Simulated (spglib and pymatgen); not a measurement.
```cif
data_Ba8Ge24
_chemical_formula_sum 'Ba8 Ge24'
_space_group_name_H-M_alt 'I4/mmm'
_space_group_IT_number 139
_space_group_name_Hall '-I 4 2'
_cell_length_a 7.92540
_cell_length_b 7.92540
_cell_length_c 12.93227
_cell_angle_alpha 90.000
_cell_angle_beta 90.000
_cell_angle_gamma 90.000
loop_
_atom_site_label
_atom_site_type_symbol
_atom_site_symmetry_multiplicity
_atom_site_Wyckoff_symbol
_atom_site_fract_x
_atom_site_fract_y
_atom_site_fract_z
_atom_site_occupancy
Ba1 Ba 4 e 0.00000 0.00000 0.17380 1
Ba2 Ba 4 d 0.00000 0.50000 0.25000 1
Ge1 Ge 8 i 0.00000 0.34002 0.00000 1
Ge2 Ge 16 m 0.31837 0.31837 0.09797 1
```

### Question
List the strongest reflections for Mo Kα radiation (λ = 0.71073 Å).

### Answer
Simulated powder pattern, Mo Kα, λ = 0.71073 Å (kinematic, ideal powder, no thermal factors, no anomalous dispersion; the 30 strongest lines at most, above 1 %, up to 2θ = 45°):

```csv
2θ (°),d (Å),I/Imax (%),hkl
10.29,3.963,8.4,(200)
12.07,3.379,52,(202)
14.57,2.802,33,(220)
14.58,2.800,54,(114)
14.92,2.738,59,(213)
15.78,2.588,100,(301)
15.89,2.571,26,(222)
16.31,2.505,37,(204)
16.62,2.459,27,(105)
20.67,1.981,8.4,(400)+(314)
21.62,1.894,8.1,(402)
21.64,1.893,9.1,(206)
21.93,1.868,19,(330)
22.84,1.795,16,(332)
23.36,1.756,17,(413)
24.00,1.709,24,(422)
24.50,1.675,31,(325)
25.12,1.634,43,(316)
25.38,1.617,7.9,(334)
26.45,1.553,11,(118)
29.39,1.401,19,(514)+(440)
29.56,1.393,9.0,(523)
30.33,1.358,7.9,(318)
30.49,1.351,16,(505)+(435)
31.21,1.321,16,(600)
35.16,1.177,16,(631)
36.01,1.150,24,(536)
38.64,1.074,9.1,(3 0 11)
39.05,1.063,9.8,(3 3 10)
39.21,1.059,9.4,(554)+(714)
```

Structure: Materials Project mp-1105500, relaxed with DFT. Analysis: spglib and pymatgen, 0.01 Å.
